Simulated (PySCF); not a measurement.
Gas-phase reaction: 3 SiH3I + 2 O = SiHI3 + 2 H3SiOH

Computed with PySCF (xtb for GFN2) and rigid-rotor harmonic-oscillator thermochemistry at 1 bar. † marks an energy on the PBE0/def2-TZVP geometry and frequencies; other levels use their own. MP2 freezes the core. Open shells (unrestricted): O (multiplicity 3, electronic degeneracy 9); the rest are closed-shell singlets. GFN2 has no spin-polarisation term. Spin-orbit splitting is ignored; it lowers the true energy and changes the entropy of O. I: scalar-relativistic def2 core potential, no spin-orbit coupling. H3SiOH: computed as isolated molecules; such fragments, hydroxides, amides, oligomers or adducts are transient or little studied in the gas. MP2 isn't extrapolated to the basis-set limit; its ΔH°(298 K) is -1054.8 kJ in def2-SVP and -1173.6 kJ in def2-TZVPP. The harmonic model lacks anharmonicity and excited electronic states, which grow with temperature; levels with a mode under 35 cm⁻¹ are left out. Internal rotation in H3SiOH is treated as a harmonic vibration of one conformer, which makes the entropy rough. Soft modes under 120 cm⁻¹ make the harmonic entropy rough for SiHI3.

```tsv
level	ΔE electronic, kJ	ΔH°(298 K), kJ	ΔS°(298 K), J/K	ΔG°(2500 K), kJ
BLYP/def2-TZVP†	-1125	-1096	-245	-482
GFN2-xTB	-1767	-1744	-247	-1127
M06-2X/def2-TZVP†	-1152	-1123	-245	-508
MP2/def2-TZVPP†	-1203	-1174	-245	-559
PBE/def2-TZVP†	-1174	-1145	-245	-530
PBE0/def2-QZVP†	-1125	-1096	-245	-482
PBE0/def2-TZVP	-1112	-1083	-245	-469
LDA/def2-TZVP†	-1384	-1355	-245	-740
ωB97M-V/def2-TZVP†	-1140	-1111	-245	-497
```
ΔH° is lowest at GFN2-xTB and highest at PBE0/def2-TZVP. No reference value is set beside these.
